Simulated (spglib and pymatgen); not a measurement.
```cif
data_Cl24Rb8Sb4
_chemical_formula_sum 'Rb8 Sb4 Cl24'
_space_group_name_H-M_alt 'Fm-3m'
_space_group_IT_number 225
_space_group_name_Hall '-F 4 2 3'
_cell_length_a 10.19027
_cell_length_b 10.19027
_cell_length_c 10.19027
_cell_angle_alpha 90.000
_cell_angle_beta 90.000
_cell_angle_gamma 90.000
loop_
_atom_site_label
_atom_site_type_symbol
_atom_site_symmetry_multiplicity
_atom_site_Wyckoff_symbol
_atom_site_fract_x
_atom_site_fract_y
_atom_site_fract_z
_atom_site_occupancy
Rb1 Rb 8 c 0.25000 0.25000 0.25000 1
Sb1 Sb 4 a 0.00000 0.00000 0.00000 1
Cl1 Cl 24 e 0.00000 0.00000 0.24693 1
```

**Question.** How many optical modes are there at Γ, of which symmetry, and which show in IR and Raman spectra?

**Answer.** Point group m-3m, 9 atoms in the primitive cell, 27 modes. Γ = A1g + Eg + T1g + 2T2g + 4T1u + T2u. Acoustic: T1u. IR active: 3T1u. Raman active: A1g + Eg + 2T2g. Silent: T1g + T2u. (Labels as in phonopy's character tables, standard setting.)

Structure: Materials Project mp-1207160, relaxed with DFT. By spglib and pymatgen, symprec 0.01 Å.
